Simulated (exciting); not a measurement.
# Electron–core-hole interaction in the Na K spectrum of NaGeN, part 3 of 3

Aim: the Na K absorption edge of NaGeN with the electron–hole interaction treated explicitly, and what each term of the kernel does.

exciting sodium; X-ray absorption, core-level Bethe-Salpeter equation, exchange and statically screened direct term, Tamm-Dancoff, all-electron LAPW+lo LDA.

So far. Step 6 (Exchange alone): Maxima (height): 4.8 eV (0.54), 7.3 eV (0.48), 9.5 eV (0.47), 12.2 eV (1.12) and 13.6 eV (1.00); 3 lower ones aren't listed. The spectrum is that of the independent-particle run within 1 %. Step 7 (Local-field cutoff): Wall time by task: xsgeneigvec 15 s, screen 2.2 min, scrcoulint 3.4 min, exccoulint 79 s, bse 13 s.

### 8. Another input

In this try the input is made faulty on purpose, to show what that does.

input.xml reads:

```
<input>
  <title>NaGeN</title>
  <structure speciespath="." autormt="false" epslat="1.0e-5">
    <crystal>
      <basevect>5.8682280955 0.0000000000 0.0000000000</basevect>
      <basevect>-2.9341140479 5.0820346060 0.0000000000</basevect>
      <basevect>0.0000000000 0.0000000000 19.8834261591</basevect>
    </crystal>
    <species speciesfile="Ge.xml" rmt="2.150">
      <atom coord="0.0000000000 0.0000000000 0.0008940000"/>
      <atom coord="0.0000000000 0.0000000000 0.5008940000"/>
    </species>
    <species speciesfile="Na.xml" rmt="2.260">
      <atom coord="0.3333333333 0.6666666667 0.2537870000"/>
      <atom coord="0.6666666667 0.3333333333 0.7537870000"/>
    </species>
    <species speciesfile="N.xml" rmt="1.559">
      <atom coord="0.6666666667 0.3333333333 0.0899590000"/>
      <atom coord="0.3333333333 0.6666666667 0.5899590000"/>
    </species>
  </structure>
  <groundstate do="skip" xctype="LDA_PW" ngridk="6 6 1" rgkmax="7" gmaxvr="14" nempty="8" swidth="0.001" maxscl="100" epsengy="1e-5"/>
  <xs xstype="BSE" ngridk="3 3 1" ngridq="3 3 1" vkloff="0 0 0" rgkmax="7" nempty="35" gqmax="3" lmaxapwwf="5" lmaxemat="2" broad="0.01654" tevout="true">
    <energywindow intv="37.185 38.802" points="440"/>
    <screening screentype="full" nempty="59"/>
    <BSE xas="true" xasspecies="2" xasatom="1" xasedge="K" bsetype="singlet" nstlxas="1 31"/>
    <qpointset>
      <qpoint>0 0 0</qpoint>
    </qpointset>
    <plan>
      <doonly task="xsgeneigvec"/>
      <doonly task="writepmatxs"/>
      <doonly task="scrgeneigvec"/>
      <doonly task="scrwritepmat"/>
      <doonly task="screen"/>
      <doonly task="scrcoulint"/>
      <doonly task="exccoulint"/>
    </plan>
  </xs>
</input>
```

input.xml for the last start (plan only) reads:

```
  <plan>
    <doonly task="bse"/>
  </plan>
```

On the command line:

```console
$ OMP_NUM_THREADS=1 mpirun -n 4 exciting
$ OMP_NUM_THREADS=4 exciting
```

Numbers of over 12 decimals in the logs are rounded to 6 here.

Output:

```text
| EXCITING SODIUM started for task xsgeneigvec ( 301)                          =
One-shot GS runs for BSE calculations
One-shot GS runs for k+qmt/2 grids
Info(xsgeneigvec): Generating eigenvectors for Q-point      1
Info(xsgeneigvec): Generation of eigenvectors finished
| EXCITING SODIUM started for task writepmatxs ( 320)                          =
Info(writepmatxs): Momentum matrix elements finished
| EXCITING SODIUM started for task scrgeneigvec ( 401)                         =
One-shot GS runs for BSE calculations
One-shot GS runs for k+qmt/2 grids
[...]
Info(setup_bse_block): Setting up RR part of hamiltonian
Info(setup_bse_block): Singlet spin state
Info(bse): Diagonalizing RR Hamiltonian (TDA)
Info(bse): Invoking Lapack routine ZHEEVR
       558 eigen solutions found in the interval:
         i1=       1 i2=     558
Info(bse): Writing excition energies and oscillator strengths to text file.
Info(makespectrum_dist): Making spectrum using formula for coupling with time reversed AR basis.
Info(makespectrum_dist): Using formalism for vanishing momentum transfer.
Info(writederived): Writing quantities derived from the macroscopic dielectric function.
Info(bselauncher): Spectrum finished for iqmt=  1
Info(bselauncher): All done for BSE type singlet
```

The job ended after 4.4 min (4 MPI ranks of Intel Xeon at 2.70GHz, shared host).

The input has a fault: a coarse mesh through the zone centre samples only symmetric points. In all it changes the k mesh from 6×6×1 to 3×3×1 and mesh offset from shifted to 0 0 0. The spectrum differs from the singlet run by 31 % r.m.s. The highest maximum lies at 12.2 eV (1.43), against 2.5 eV (1.00). The first bright state moves from -0.08 to 0.59 eV. The lowest bare transition of this run lies at 0.00 eV, against 0.68. A coarse mesh samples few band energies, and it inflates the long-range part of the attraction. Symmetric points repeat the same band energies.

| E (eV) | first run | this run |
| --- | --- | --- |
| -4.0 | 0.02 | 0.02 |
| -3.0 | 0.03 | 0.03 |
| -2.0 | 0.05 | 0.04 |
| -1.0 | 0.11 | 0.09 |
| 0.0 | 0.48 | 0.27 |
| 1.0 | 0.61 | 0.73 |
| 2.0 | 0.66 | 0.75 |
| 3.0 | 0.76 | 0.57 |
| 4.0 | 0.76 | 0.70 |
| 5.0 | 0.52 | 0.66 |
| 6.0 | 0.52 | 0.59 |
| 7.0 | 0.58 | 0.54 |
| 8.0 | 0.58 | 0.57 |
| 9.0 | 0.64 | 0.58 |
| 10.0 | 0.74 | 0.69 |
| 11.0 | 0.80 | 0.47 |
| 12.0 | 0.59 | 1.30 |
| 13.0 | 0.51 | 0.46 |
| 14.0 | 0.31 | 0.21 |
| 15.0 | 0.24 | 0.20 |
| 16.0 | 0.22 | 0.21 |
| 17.0 | 0.30 | 0.44 |

### 9. From independent particles to the full kernel

| level | curve passes 0.15 (eV) | highest maximum (eV) | its height |
| --- | --- | --- | --- |
| IP | 0.9 | 12.2 | 1.12 |
| RPA | 0.9 | 12.2 | 1.12 |
| singlet | -0.7 | 2.5 | 1.00 |

| E (eV) | IP | RPA | singlet |
| --- | --- | --- | --- |
| -4.0 | 0.01 | 0.01 | 0.02 |
| -3.0 | 0.01 | 0.01 | 0.03 |
| -2.0 | 0.02 | 0.02 | 0.05 |
| -1.0 | 0.03 | 0.02 | 0.11 |
| 0.0 | 0.05 | 0.05 | 0.48 |
| 1.0 | 0.17 | 0.17 | 0.61 |
| 2.0 | 0.20 | 0.20 | 0.66 |
| 3.0 | 0.27 | 0.26 | 0.76 |
| 4.0 | 0.38 | 0.38 | 0.76 |
| 5.0 | 0.53 | 0.53 | 0.52 |
| 6.0 | 0.44 | 0.44 | 0.52 |
| 7.0 | 0.43 | 0.43 | 0.58 |
| 8.0 | 0.36 | 0.36 | 0.58 |
| 9.0 | 0.40 | 0.39 | 0.64 |
| 10.0 | 0.39 | 0.39 | 0.74 |
| 11.0 | 0.62 | 0.61 | 0.80 |
| 12.0 | 1.03 | 1.02 | 0.59 |
| 13.0 | 0.78 | 0.78 | 0.51 |
| 14.0 | 0.89 | 0.90 | 0.31 |
| 15.0 | 0.69 | 0.69 | 0.24 |
| 16.0 | 0.37 | 0.38 | 0.22 |
| 17.0 | 0.36 | 0.36 | 0.30 |

### 10. Results

```yaml
absorber_and_edge: Na K, atom 3
surroundings: nearest neighbours 3 N at 2.49 Å, 6 Na at 3.11 Å, 3 Ge at 3.16 Å and 3 Ge at 3.21 Å (site symmetry 3m)
first_bright_state: -0.08 eV from the Kohn–Sham onset, on this mesh
highest_maximum: 2.5 eV
cost_of_the_bse_run: 17 min on 4 MPI ranks of Intel Xeon at 2.70GHz, shared host; the last task ran on as many threads
```

Is a core exciton bound? Undecided on this mesh: the first bright state (over 5 % of the brightest) lies at -0.08 eV from the Kohn–Sham onset and at -0.75 eV from the lowest bare transition of its own mesh. Exchange alone changes the independent-particle spectrum by 0.5 % r.m.s. With 36 k points the binding energies are rough, and fine structure above the first lines is partly noise of the mesh. Exchange and the short-range direct term aren't converged in the kernel cutoff. The zero comes from the unshifted 6×6×1 ground-state mesh; it is exact only where the band minimum lies on that mesh. The Kohn–Sham onset, 1024 eV, is no photon energy (tabulated edge of the element: 1070.8 eV): the scale needs a rigid shift. Bands and screening come from semilocal DFT, whose small gap overscreens. Vibrations and energy-dependent lifetimes are left out. The structure is a Materials Project entry, computed there, and may be a hypothetical form.

[Banner, clock and machine lines of the logs are left out without a mark of their own.]

[Logs are printed without paths, hosts, clocks, repeated set-up lines and the standing remarks that a program may print on its own settings, such as how far it seeks lower states.]

[Hosts, paths, dates, database ids (printed as entryN), source tags and the programs' standing remarks are cut or masked in the printed files.]
